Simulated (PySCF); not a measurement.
Gas-phase reaction: SiHBr3 + 2 Si2H6 → 3 HBr + 5 SiH2

Method: PySCF energies plus ideal-gas RRHO corrections (1 bar). † marks an energy on the PBE0/def2-TZVP geometry and frequencies; other levels use their own. MP2 and CCSD(T) freeze the core. 6-31G* has spherical d functions here. All species are closed-shell singlets. B3LYP is the form with VWN-RPA correlation. Br: all electrons, no relativistic terms. MP2 isn't extrapolated to the basis-set limit; its ΔH°(298 K) is 1394.8 kJ in def2-SVP and 1455.7 kJ in def2-TZVPP. CCSD(T) isn't extrapolated to the basis-set limit; its ΔH°(298 K) is 1283.9 kJ in def2-SVP and 1350.5 kJ in def2-TZVPP. The harmonic model lacks anharmonicity and excited electronic states, which grow with temperature; levels with a mode under 35 cm⁻¹ are left out. Internal rotation in Si2H6 is treated as a harmonic vibration of one conformer, which makes the entropy rough. Soft modes under 120 cm⁻¹ make the harmonic entropy rough for SiHBr3.

```tsv
level	ΔE electronic, kJ	ΔH°(298 K), kJ	ΔS°(298 K), J/K	ΔG°(2000 K), kJ
B3LYP/6-31G*	1396	1331	736	-79
B3LYP/def2-TZVP†	1383	1322	735	-83
CCSD(T)/def2-SVP†	1345	1284	735	-121
HF/def2-TZVP†	1369	1308	735	-98
M06-2X/def2-TZVP†	1450	1389	735	-16
MP2/def2-SVP†	1456	1395	735	-10
MP2/def2-TZVPP†	1517	1456	735	51
PBE0/def2-QZVP†	1505	1443	735	38
ωB97X-V/def2-TZVP†	1513	1451	735	46
```
ΔH° is lowest at CCSD(T)/def2-SVP† and highest at MP2/def2-TZVPP†. No reference value is set beside these.
